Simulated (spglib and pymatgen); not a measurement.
```cif
data_Bi4Cs8I24In4
_chemical_formula_sum 'Cs8 In4 Bi4 I24'
_space_group_name_H-M_alt 'Fm-3m'
_space_group_IT_number 225
_space_group_name_Hall '-F 4 2 3'
_cell_length_a 12.70908
_cell_length_b 12.70908
_cell_length_c 12.70908
_cell_angle_alpha 90.000
_cell_angle_beta 90.000
_cell_angle_gamma 90.000
loop_
_atom_site_label
_atom_site_type_symbol
_atom_site_symmetry_multiplicity
_atom_site_Wyckoff_symbol
_atom_site_fract_x
_atom_site_fract_y
_atom_site_fract_z
_atom_site_occupancy
Cs1 Cs 8 c 0.25000 0.25000 0.25000 1
In1 In 4 b 0.50000 0.50000 0.50000 1
Bi1 Bi 4 a 0.00000 0.00000 0.00000 1
I1 I 24 e 0.00000 0.00000 0.24404 1
```

Q: Compute the powder pattern for Cu Kα radiation (λ = 1.54184 Å).

A: Simulated powder pattern, Cu Kα, λ = 1.54184 Å (kinematic, ideal powder, no thermal factors, no anomalous dispersion; the 30 strongest lines at most, above 1 %, up to 2θ = 90°):

```csv
2θ (°),I/Imax (%),hkl
12.06,6.7,(111)
13.94,29,(200)
19.76,29,(220)
23.21,2.1,(311)
24.26,52,(222)
28.08,100,(400)
31.48,16,(420)
34.58,14,(422)
36.74,2.7,(511)+(333)
40.14,76,(440)
42.06,2.2,(531)
42.69,8.9,(442)+(600)
45.12,7.2,(620)
47.45,24,(622)
49.70,27,(444)
51.88,4.2,(640)
53.99,8.3,(642)
58.06,13,(800)
60.03,5.2,(644)+(820)
61.96,4.0,(822)+(660)
63.85,9.5,(662)
65.71,35,(840)
67.55,3.5,(842)
69.37,2.0,(664)
72.93,26,(844)
76.43,4.5,(862)+(10 2 0)
78.16,7.0,(10 2 2)+(666)
81.58,3.4,(864)+(10 4 0)
83.29,2.6,(10 4 2)
86.67,8.3,(880)
```

The structure is the DFT-relaxed one (GGA, GGA+U or r2SCAN) of Materials Project entry mp-1112890. By spglib and pymatgen, symprec 0.01 Å.
